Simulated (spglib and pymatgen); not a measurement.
Simulated powder pattern, Co Kα, λ = 1.79026 Å (kinematic, ideal powder, no thermal factors, no anomalous dispersion; the 14 strongest lines at most, above 1 %, up to 2θ = 90°):

| 2θ (°) | I/Imax (%) |
|---|---|
| 33.81 | 49 |
| 34.02 | 100 |
| 34.17 | 49 |
| 34.19 | 99 |
| 48.83 | 54 |
| 49.17 | 25 |
| 60.50 | 20 |
| 60.78 | 11 |
| 60.84 | 22 |
| 61.08 | 19 |
| 61.19 | 20 |
| 61.24 | 30 |
| 71.61 | 16 |
| 72.02 | 16 |

Q: To which candidate does the pattern belong?
A) Ba2TaBiO6, R-3, hexagonal axes (No. 148), a = b = 6.1513 Å, c = 14.8687 Å, α = β = 90.00°, γ = 120.00°
B) Ba2TaTlO6, Fm-3m (No. 225), a = b = c = 8.5297 Å, α = β = γ = 90.00°
C) Ba2PrTaO6, C2/m (No. 12), a = 10.5462 Å, b = 6.0937 Å, c = 6.1571 Å, α = γ = 90.00°, β = 125.31°

A: C, Ba2PrTaO6, C2/m (No. 12), a = 10.5462 Å, b = 6.0937 Å, c = 6.1571 Å, α = γ = 90.00°, β = 125.31°

Other candidates: Ba2TaBiO6, DFT-relaxed, Materials Project mp-23092; Ba2TaTlO6, DFT-relaxed, Materials Project mp-1205650.

Structure: Materials Project mp-1205686, relaxed with DFT. By spglib and pymatgen, symprec 0.01 Å.
